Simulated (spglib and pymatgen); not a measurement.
Space group P-1 (No. 2); a = 7.473 Å, b = 8.197 Å, c = 8.787 Å, α = 62.87°, β = 76.42°, γ = 82.23°

| atom | site | symmetry | x | y | z |
|---|---|---|---|---|---|
| Ag | 2i | 1 | 0.3182 | 0.1741 | 0.1614 |
| Pd | 1b | -1 | 0.0000 | 0.0000 | 0.5000 |
| Pd | 1a | -1 | 0.0000 | 0.0000 | 0.0000 |
| I | 2i | 1 | 0.2789 | 0.2060 | 0.6026 |
| I | 2i | 1 | 0.7487 | 0.3546 | 0.2330 |
| I | 2i | 1 | 0.3057 | 0.7165 | 0.2144 |
| O | 2i | 1 | 0.1397 | 0.2227 | 0.4428 |
| O | 2i | 1 | 0.0783 | 0.2219 | 0.7718 |
| O | 2i | 1 | 0.3157 | 0.4483 | 0.5077 |
| O | 2i | 1 | 0.9092 | 0.1421 | 0.2702 |
| O | 2i | 1 | 0.2153 | 0.5598 | 0.0010 |
| O | 2i | 1 | 0.5312 | 0.2328 | 0.3144 |
| O | 2i | 1 | 0.2716 | 0.9330 | 0.0133 |
| O | 2i | 1 | 0.6699 | 0.1636 | 0.6592 |
| O | 2i | 1 | 0.5508 | 0.6766 | 0.1370 |

Task: Generate every atomic position in the conventional cell.

Result: 28 atoms, in fractional coordinates:

```
atom       x       y       z
----  ------  ------  ------
Ag    0.3182  0.1741  0.1614
Ag    0.6818  0.8259  0.8386
Pd    0.0000  0.0000  0.5000
Pd    0.0000  0.0000  0.0000
I     0.2789  0.2060  0.6026
I     0.7211  0.7940  0.3974
I     0.2513  0.6454  0.7670
I     0.7487  0.3546  0.2330
I     0.3057  0.7165  0.2144
I     0.6943  0.2835  0.7856
O     0.1397  0.2227  0.4428
O     0.8603  0.7773  0.5572
O     0.0783  0.2219  0.7718
O     0.9217  0.7781  0.2282
O     0.3157  0.4483  0.5077
O     0.6843  0.5517  0.4923
O     0.0908  0.8579  0.7298
O     0.9092  0.1421  0.2702
O     0.2153  0.5598  0.0010
O     0.7847  0.4402  0.9990
O     0.4688  0.7672  0.6856
O     0.5312  0.2328  0.3144
O     0.2716  0.9330  0.0133
O     0.7284  0.0670  0.9867
O     0.3301  0.8364  0.3408
O     0.6699  0.1636  0.6592
O     0.4492  0.3234  0.8630
O     0.5508  0.6766  0.1370
```

The structure is the DFT-relaxed one (GGA, GGA+U or r2SCAN) of Materials Project entry mp-1193499. (spglib and pymatgen; tolerance 0.01 Å.)
